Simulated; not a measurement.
Breaking a bond: GeH, doublet.

Levels: CASSCF(5,5)/aug-cc-pVTZ.

The active space was taken from AVAS on the full valence shells. The lowest solution found at each distance is kept, so the active orbitals can change their character along the curve. Natural occupation numbers of the active orbitals:

```
R / Å               occupations
-----  ------------------------
1.09   1.99 1.93 1.00 0.07 0.01
1.17   1.99 1.93 1.00 0.06 0.01
1.26   1.99 1.94 1.00 0.06 0.02
1.31   1.99 1.94 1.00 0.06 0.02
1.37   1.99 1.94 1.00 0.06 0.02
1.42   1.98 1.94 1.00 0.06 0.02
1.49   1.98 1.94 1.00 0.06 0.02
1.52   1.98 1.94 1.00 0.06 0.03
1.58   1.98 1.94 1.00 0.05 0.03
1.62   1.98 1.94 1.00 0.05 0.03
1.71   1.97 1.94 1.00 0.05 0.04
1.78   1.97 1.93 1.00 0.05 0.05
1.91   1.97 1.93 1.00 0.06 0.05
2.05   1.96 1.91 1.00 0.08 0.05
2.19   1.96 1.89 1.00 0.11 0.04
2.42   1.96 1.83 1.00 0.16 0.04
2.65   1.96 1.75 1.00 0.25 0.04
3.00   1.96 1.58 1.00 0.42 0.04
3.31   1.96 1.41 1.00 0.59 0.04
3.78   1.97 1.22 1.00 0.78 0.04
4.39   1.97 1.10 1.00 0.90 0.04
5.14   1.97 1.04 1.00 0.96 0.04
```
